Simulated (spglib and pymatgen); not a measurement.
```cif
data_Cl24Ta4Tl4
_chemical_formula_sum 'Ta4 Tl4 Cl24'
_space_group_name_H-M_alt 'C2/c'
_space_group_IT_number 15
_space_group_name_Hall '-C 2yc'
_cell_length_a 11.89009
_cell_length_b 6.26337
_cell_length_c 11.99780
_cell_angle_alpha 90.000
_cell_angle_beta 101.596
_cell_angle_gamma 90.000
loop_
_atom_site_label
_atom_site_type_symbol
_atom_site_symmetry_multiplicity
_atom_site_Wyckoff_symbol
_atom_site_fract_x
_atom_site_fract_y
_atom_site_fract_z
_atom_site_occupancy
Ta1 Ta 4 c 0.25000 0.25000 0.00000 1
Tl1 Tl 4 e 0.00000 0.08064 0.25000 1
Cl1 Cl 8 f 0.42118 0.10369 0.10636 1
Cl2 Cl 8 f 0.21214 0.40577 0.16777 1
Cl3 Cl 8 f 0.14755 0.05875 0.53236 1
```

**Question.** Decompose the zone-centre vibrations into irreducible representations and say which are IR or Raman active.

**Answer.** Point group 2/m, 16 atoms in the primitive cell, 48 modes. Γ = 10Ag + 11Bg + 13Au + 14Bu. Acoustic: Au + 2Bu. IR active: 12Au + 12Bu. Raman active: 10Ag + 11Bg. Silent: none. (Labels as in phonopy's character tables, standard setting.)

Structure: Materials Project mp-1208560, relaxed with DFT. By spglib and pymatgen, symprec 0.01 Å.
